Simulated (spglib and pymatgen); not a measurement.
**TmInCu₄: a form to analyse**

```cif
data_Cu16In4Tm4
_chemical_formula_sum 'Tm4 In4 Cu16'
_space_group_name_H-M_alt 'F-43m'
_space_group_IT_number 216
_space_group_name_Hall 'F -4 2 3'
_cell_length_a 7.12419
_cell_length_b 7.12419
_cell_length_c 7.12419
_cell_angle_alpha 90.000
_cell_angle_beta 90.000
_cell_angle_gamma 90.000
loop_
_atom_site_label
_atom_site_type_symbol
_atom_site_symmetry_multiplicity
_atom_site_Wyckoff_symbol
_atom_site_fract_x
_atom_site_fract_y
_atom_site_fract_z
_atom_site_occupancy
Tm1 Tm 4 d 0.75000 0.75000 0.75000 1
In1 In 4 a 0.00000 0.00000 0.00000 1
Cu1 Cu 16 e 0.37486 0.37486 0.37486 1
```

List the strongest reflections for Cu Kα1 radiation (λ = 1.54056 Å).

Simulated powder pattern, Cu Kα1, λ = 1.54056 Å (kinematic, ideal powder, no thermal factors, no anomalous dispersion; the 30 strongest lines at most, above 1 %, up to 2θ = 90°):

| 2θ (°) | I/Imax (%) | hkl |
|---|---|---|
| 21.59 | 8.2 | (111) |
| 24.98 | 2.3 | (200) |
| 35.61 | 56 | (220) |
| 42.03 | 100 | (311) |
| 43.99 | 19 | (222) |
| 56.24 | 2.4 | (331) |
| 57.83 | 1.1 | (420) |
| 63.97 | 20 | (422) |
| 68.36 | 30 | (511)+(333) |
| 75.41 | 22 | (440) |
| 79.53 | 2.0 | (531) |
| 86.29 | 8.9 | (620) |

Structure: Materials Project mp-1024957, relaxed with DFT. (spglib and pymatgen; tolerance 0.01 Å.)
